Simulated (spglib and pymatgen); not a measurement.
# Ho$_{4}$Ga$_{12}$Ni in Im-3m

Space group Im-3m (No. 229); a = 8.4722 Å, b = 8.4722 Å, c = 8.4722 Å, α = 90.00°, β = 90.00°, γ = 90.00°

```tsv
atom	site	symmetry	x	y	z
Ho	8c	.-3m	0.2500	0.2500	0.2500
Ga	12d	-4m.2	0.0000	0.2500	0.5000
Ga	12e	4m.m	0.0000	0.0000	0.2877
Ni	2a	m-3m	0.0000	0.0000	0.0000
```

Q: List all atoms of the conventional cell.

A: 34 atoms, in fractional coordinates:

| atom | x | y | z |
|---|---|---|---|
| Ho | 0.2500 | 0.2500 | 0.2500 |
| Ho | 0.2500 | 0.2500 | 0.7500 |
| Ho | 0.2500 | 0.7500 | 0.2500 |
| Ho | 0.2500 | 0.7500 | 0.7500 |
| Ho | 0.7500 | 0.2500 | 0.2500 |
| Ho | 0.7500 | 0.2500 | 0.7500 |
| Ho | 0.7500 | 0.7500 | 0.2500 |
| Ho | 0.7500 | 0.7500 | 0.7500 |
| Ga | 0.0000 | 0.2500 | 0.5000 |
| Ga | 0.0000 | 0.5000 | 0.2500 |
| Ga | 0.0000 | 0.5000 | 0.7500 |
| Ga | 0.0000 | 0.7500 | 0.5000 |
| Ga | 0.2500 | 0.0000 | 0.5000 |
| Ga | 0.2500 | 0.5000 | 0.0000 |
| Ga | 0.5000 | 0.0000 | 0.2500 |
| Ga | 0.5000 | 0.0000 | 0.7500 |
| Ga | 0.5000 | 0.2500 | 0.0000 |
| Ga | 0.5000 | 0.7500 | 0.0000 |
| Ga | 0.7500 | 0.0000 | 0.5000 |
| Ga | 0.7500 | 0.5000 | 0.0000 |
| Ga | 0.0000 | 0.0000 | 0.2877 |
| Ga | 0.0000 | 0.0000 | 0.7123 |
| Ga | 0.0000 | 0.2877 | 0.0000 |
| Ga | 0.0000 | 0.7123 | 0.0000 |
| Ga | 0.2123 | 0.5000 | 0.5000 |
| Ga | 0.2877 | 0.0000 | 0.0000 |
| Ga | 0.5000 | 0.2123 | 0.5000 |
| Ga | 0.5000 | 0.5000 | 0.2123 |
| Ga | 0.5000 | 0.5000 | 0.7877 |
| Ga | 0.5000 | 0.7877 | 0.5000 |
| Ga | 0.7123 | 0.0000 | 0.0000 |
| Ga | 0.7877 | 0.5000 | 0.5000 |
| Ni | 0.0000 | 0.0000 | 0.0000 |
| Ni | 0.5000 | 0.5000 | 0.5000 |

Coordinates from mp-1106064 of the Materials Project (computed, not measured). Worked out with spglib and pymatgen to 0.01 Å.
